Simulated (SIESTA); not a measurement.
Band structure of TiZn3 (P1, 4 atoms in the cell).

```yaml
crystal:
  lattice:
    - [3.88083, 0.00000, 0.00000]
    - [0.00000, 3.88083, 0.00000]
    - [0.00000, 0.00000, 3.88083]
  atoms:
    - { symbol: Ti, position: [0.99541, 0.00971, 0.00099] }
    - { symbol: Zn, position: [0.00248, 0.49822, 0.49547] }
    - { symbol: Zn, position: [0.51331, 0.00467, 0.50072] }
    - { symbol: Zn, position: [0.48880, 0.48740, 0.00281] }
```

Method: GGA PBEsol, numerical atomic orbitals TZP, PseudoDojo PBEsol standard norm-conserving potentials (rewritten from UPF to PSML) (SIESTA).

Settings: XC.functional = GGA; XC.authors = PBEsol; potentials = PseudoDojo PBEsol standard; PAO.BasisSize = TZP; PAO.EnergyShift = 0.005 Ry; MeshCutoff = 400 Ry; kgrid.MonkhorstPack = 5 5 5; OccupationFunction = FD; ElectronicTemperature = 1578.21 K; MaxSCFIterations = 150; SCF.Mixer.Method = Pulay; SCF.Mixer.Weight = 0.25; SCF.Mixer.History = 6; SCF.DM.Tolerance = 1.0E-04.

The starting cell comes from a database of computed structures (which also holds hypothetical and non-ambient phases and stackings), without a prior relaxation at this level. Its atoms were displaced at random from the sites of space group no. 221. Spin polarisation is off. Values carry the incompleteness of an atom-centred basis.

Levels in eV from the Fermi level, bands 33 to 38:
```json
[
 {"point": "Γ", "33": "-0.76", "34": "-0.76", "35": "0.19", "36": "0.21", "37": "0.23", "38": "1.53"},
 {"point": "X", "33": "-6.26", "34": "-0.48", "35": "-0.48", "36": "-0.42", "37": "1.52", "38": "1.66"},
 {"point": "M", "33": "-3.71", "34": "-3.68", "35": "-3.16", "36": "0.20", "37": "0.21", "38": "1.72"},
 {"point": "R", "33": "-2.52", "34": "-2.50", "35": "-2.38", "36": "-1.44", "37": "-1.44", "38": "-1.42"}
]
```

Bands cross the Fermi level along this path, so the cell is metallic at this level.

Higher empty bands are left out: an atom-centred basis made for the valence describes them poorly.
